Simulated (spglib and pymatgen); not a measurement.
```cif
data_Sm4Te4
_chemical_formula_sum 'Sm4 Te4'
_space_group_name_H-M_alt 'Fm-3m'
_space_group_IT_number 225
_space_group_name_Hall '-F 4 2 3'
_cell_length_a 6.28265
_cell_length_b 6.28265
_cell_length_c 6.28265
_cell_angle_alpha 90.000
_cell_angle_beta 90.000
_cell_angle_gamma 90.000
loop_
_atom_site_label
_atom_site_type_symbol
_atom_site_symmetry_multiplicity
_atom_site_Wyckoff_symbol
_atom_site_fract_x
_atom_site_fract_y
_atom_site_fract_z
_atom_site_occupancy
Sm1 Sm 4 a 0.00000 0.00000 0.00000 1
Te1 Te 4 b 0.50000 0.50000 0.50000 1
```

**Question.** Decompose the zone-centre vibrations into irreducible representations and say which are IR or Raman active.

**Answer.** Point group m-3m, 2 atoms in the primitive cell, 6 modes. Γ = 2T1u. Acoustic: T1u. IR active: T1u. Raman active: none. Silent: none. (Labels as in phonopy's character tables, standard setting.)

Structure: Materials Project mp-342, relaxed with DFT. (spglib and pymatgen; tolerance 0.01 Å.)
